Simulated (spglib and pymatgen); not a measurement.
Simulated powder pattern, Co Kα, λ = 1.79026 Å (kinematic, ideal powder, no thermal factors, no anomalous dispersion; the 14 strongest lines at most, above 1 %, up to 2θ = 90°):

```json
[
 {"2θ (°)": "13.09", "I/Imax (%)": "18"},
 {"2θ (°)": "15.27", "I/Imax (%)": "33"},
 {"2θ (°)": "25.39", "I/Imax (%)": "34"},
 {"2θ (°)": "26.35", "I/Imax (%)": "29"},
 {"2θ (°)": "29.33", "I/Imax (%)": "26"},
 {"2θ (°)": "30.41", "I/Imax (%)": "16"},
 {"2θ (°)": "33.20", "I/Imax (%)": "16"},
 {"2θ (°)": "33.99", "I/Imax (%)": "100"},
 {"2θ (°)": "37.80", "I/Imax (%)": "67"},
 {"2θ (°)": "40.84", "I/Imax (%)": "51"},
 {"2θ (°)": "48.40", "I/Imax (%)": "36"},
 {"2θ (°)": "53.77", "I/Imax (%)": "17"},
 {"2θ (°)": "61.18", "I/Imax (%)": "26"},
 {"2θ (°)": "67.59", "I/Imax (%)": "24"}
]
```

Question: Pick the candidate that matches the pattern.
(A) Eu2C(NCl)2, C2/m (No. 12), a = 9.6765 Å, b = 4.2270 Å, c = 7.2425 Å, α = γ = 90.00°, β = 98.24°
(B) La2CN3Cl, Cmmm (No. 65), a = 9.6661 Å, b = 13.4743 Å, c = 3.9593 Å, α = β = γ = 90.00°
(C) LaCN2Cl, P2₁/m (No. 11), a = 5.3636 Å, b = 4.0385 Å, c = 7.6298 Å, α = γ = 90.00°, β = 100.34°
(D) Ce2CN3Cl, Cmmm (No. 65), a = 9.3942 Å, b = 13.3042 Å, c = 3.9166 Å, α = β = γ = 90.00°

Answer: B, La2CN3Cl, Cmmm (No. 65), a = 9.6661 Å, b = 13.4743 Å, c = 3.9593 Å, α = β = γ = 90.00°

Other candidates: LaCN2Cl, DFT-relaxed, Materials Project mp-567373; Eu2C(NCl)2, DFT-relaxed, Materials Project mp-582618; Ce2CN3Cl, DFT-relaxed, Materials Project mp-1213870.

Coordinates from mp-567756 of the Materials Project (computed, not measured). Worked out with spglib and pymatgen to 0.01 Å.
